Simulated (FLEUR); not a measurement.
Worked example: self-consistent single point of BeO (P6_3mc, 4 atoms in the cell) in FLEUR.

Method of the run: PBE, all-electron FLAPW (FLEUR), scalar-relativistic valence.

The change in words: lattice scaled by 0.98. Reference geometry:
```xyz
4
Lattice="2.7172 0.0000 0.0000 -1.3586 2.3531 0.0000 0.0000 0.0000 4.4132" Properties=species:S:1:pos:R:3 pbc="T T T"
Be     0.0000     1.5688     0.0007
Be     1.3586     0.7844     2.2073
O      0.0000     1.5688     1.6653
O      1.3586     0.7844     3.8719
```

Reference input (self-consistent single point, DFT, PBE, all-electron FLAPW (FLEUR), scalar-relativistic valence): Kmax = 4.1 1/bohr; GmaxXC = 14.3 1/bohr; xcFunctional = pbe; jspins = 1; l_soc = F; mode = hist; fermiSmearingEnergy = 0.0001 Htr; mesh (inpgen div1-3) = 9 9 5; inpgen gamma flag = false; Gmax = 14.3 1/bohr; numbands = 0; maxIterBroyd = 15. This run's input differs from it in these lines:

```diff
@@ -3,5 +3,5 @@
 &input film=f /
-5.1347281691 0.0000004149 0.0000000000
--2.5673644438 4.4468048285 0.0000000000
-0.0000000000 0.0000000000 8.3397695688
+5.0320332030 0.0000003428 0.0000000000
+-2.5160168984 4.3578684150 0.0000000000
+0.0000000000 0.0000000000 8.1729747822
 1.0
@@ -45,5 +45,5 @@
          <bravaisMatrix>
-            <row-1>    5.1347281690999997     0.0000004149000000     0.0000000000000000</row-1>
-            <row-2>   -2.5673644437999998     4.4468048285000004     0.0000000000000000</row-2>
-            <row-3>    0.0000000000000000     0.0000000000000000     8.3397695687999995</row-3>
+            <row-1>    5.0320332030000001     0.0000003428000000     0.0000000000000000</row-1>
+            <row-2>   -2.5160168984000002     4.3578684150000004     0.0000000000000000</row-2>
+            <row-3>    0.0000000000000000     0.0000000000000000     8.1729747822000007</row-3>
          </bravaisMatrix>
```

The program printed (abridged):

```
 Iteration:     1   Distance:      24.95585745 me/bohr^3
 Iteration:     2   Distance:      22.21847047 me/bohr^3
 Iteration:     3   Distance:       9.87369724 me/bohr^3
 Iteration:     4   Distance:       3.06892325 me/bohr^3
 Iteration:     5   Distance:       0.61392443 me/bohr^3
   [... 5 lines left out ...]
 Iteration:    11   Distance:       0.00096746 me/bohr^3
 Iteration:    12   Distance:       0.00007209 me/bohr^3
 Iteration:    13   Distance:       0.00001124 me/bohr^3
 Iteration:    14   Distance:       0.00000652 me/bohr^3
 Reset of history
 Run finished successfully
 Stop message:
   Structural relaxation: new displacements generated

[file out, last iteration]
             iter=     15
[...]
          total density-effective poten   -2.6734973128E+02
          total charge density-energy d   -2.3111856348E+01
 Updated energy parameters for spin:           1
[...]
 fermi energy and band-weighting factors:

[...]
FERMIE:
          first approx. to ef    (T=0)  :   0.187213 htr   (energy of the highest occ. eigenvalue)
          number of occ. states  (T=0)  :        288
          first approx. to seigv (T=0)  :  -0.811445 htr
          sum of weights of occ. states :   8.000000
          sum of semicore charge        :   0.000000 e
FERHIS:  Fermi-Energy by histogram:
          bandgap                     :   0.296561 htr
   [... lines left out ...]
          charge neutrality (T=0)     :   0.000000    (zero if the highest occ. eigenvalue is "entirely" occupied)
 Direct bandgap for spin            1 :   0.29656110401830338       Htr
 ---->    free energy=                      -180.2704347210 htr
   [... lines left out ...]
      extrapolation for T->0
 ---->    total electron energy=            -180.2704347210 htr
 ***** TOTAL FORCES ON ATOMS *****
 TOTAL FORCE FOR ATOM TYPE=  1  X=  2.516   Y= -1.453   Z=  0.001
                       FX_TOT= 0.000000 FY_TOT= 0.000000 FZ_TOT=-0.000341
 TOTAL FORCE FOR ATOM TYPE=  2  X=  2.516   Y= -1.453   Z=  3.084
                       FX_TOT= 0.000000 FY_TOT= 0.000000 FZ_TOT= 0.000361
```

The run converged in 14 iterations. FLEUR gives forces in its relaxation mode, with a further iteration, so its stop message speaks of a relaxation. Against the reference run the free energy goes up by 18.6 meV/atom, the largest force goes from 0.026 to 0.019 eV/Å and the gap on the mesh goes from 7.490 to 8.070 eV.

The starting cell comes from a database of computed structures (which also holds hypothetical and non-ambient phases and stackings), without a prior relaxation at this level. Its lattice was rescaled by a random factor within 2.5 % of one. For this run, on top of that: lattice scaled by 0.98. Values depend on the basis (sphere radii, cutoffs, local orbitals), which need not be converged.
